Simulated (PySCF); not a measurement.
Gas-phase reaction: H₃SiSiCl₃ ⇌ SiHCl₃ + 2 H + Si

Energies from PySCF, thermal terms from the rigid-rotor harmonic-oscillator model, ideal gas at 1 bar. † marks an energy on the PBE0/def2-TZVP geometry and frequencies; other levels use their own. MP2 freezes the core. Open shells (unrestricted): H (multiplicity 2), Si (multiplicity 3); the rest are closed-shell singlets. Spin-orbit splitting is ignored; it lowers the true energy and changes the entropy of Si. H₃SiSiCl₃: computed as isolated molecules; such fragments, hydroxides, amides, oligomers or adducts are transient or little studied in the gas. MP2 isn't extrapolated to the basis-set limit.

PBE0/def2-TZVP gives ΔH°(298 K) = 834 kJ.

Q: What do ωB97X-V/def2-TZVP†, r2SCAN/def2-TZVP†, MP2/def2-TZVPP† give?

A: ωB97X-V/def2-TZVP†: 865 kJ; r2SCAN/def2-TZVP†: 851 kJ; MP2/def2-TZVPP†: 817 kJ. For scale, ΔH°(298 K) is 834 kJ at this level, 849 kJ at ωB97M-V/def2-TZVP†, and runs from 624 to 975 kJ over the 19 levels computed († marks an energy on the PBE0/def2-TZVP geometry).
